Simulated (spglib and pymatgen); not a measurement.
**AlNi$_{2}$BO$_{5}$ in Pbam**

Space group Pbam (No. 55); a = 9.274 Å, b = 12.099 Å, c = 2.925 Å, α = 90.00°, β = 90.00°, γ = 90.00°

```
atom  site  symmetry       x       y       z
----  ----  --------  ------  ------  ------
Al      4g       ..m  0.2385  0.3861  0.0000
Ni      2d     ..2/m  0.0000  0.5000  0.5000
Ni      4h       ..m  0.4982  0.2808  0.5000
Ni      2a     ..2/m  0.0000  0.0000  0.0000
B       4g       ..m  0.2699  0.1396  0.0000
O       4h       ..m  0.3730  0.4223  0.5000
O       4g       ..m  0.1213  0.1401  0.0000
O       4g       ..m  0.3452  0.0400  0.0000
O       4g       ..m  0.3413  0.2402  0.0000
O       4h       ..m  0.1155  0.3568  0.5000
```

**Question.** List all atoms of the conventional cell.

**Answer.** 36 atoms, in fractional coordinates:

```
atom       x       y       z
----  ------  ------  ------
Al    0.2385  0.3861  0.0000
Al    0.2615  0.8861  0.0000
Al    0.7385  0.1139  0.0000
Al    0.7615  0.6139  0.0000
Ni    0.0000  0.5000  0.5000
Ni    0.5000  0.0000  0.5000
Ni    0.0018  0.7808  0.5000
Ni    0.4982  0.2808  0.5000
Ni    0.5018  0.7192  0.5000
Ni    0.9982  0.2192  0.5000
Ni    0.0000  0.0000  0.0000
Ni    0.5000  0.5000  0.0000
B     0.2301  0.6396  0.0000
B     0.2699  0.1396  0.0000
B     0.7301  0.8604  0.0000
B     0.7699  0.3604  0.0000
O     0.1270  0.9223  0.5000
O     0.3730  0.4223  0.5000
O     0.6270  0.5777  0.5000
O     0.8730  0.0777  0.5000
O     0.1213  0.1401  0.0000
O     0.3787  0.6401  0.0000
O     0.6213  0.3599  0.0000
O     0.8787  0.8599  0.0000
O     0.1548  0.5400  0.0000
O     0.3452  0.0400  0.0000
O     0.6548  0.9600  0.0000
O     0.8452  0.4600  0.0000
O     0.1587  0.7402  0.0000
O     0.3413  0.2402  0.0000
O     0.6587  0.7598  0.0000
O     0.8413  0.2598  0.0000
O     0.1155  0.3568  0.5000
O     0.3845  0.8568  0.5000
O     0.6155  0.1432  0.5000
O     0.8845  0.6432  0.5000
```

Structure: Materials Project mp-1214877, relaxed with DFT. (spglib and pymatgen; tolerance 0.01 Å.)
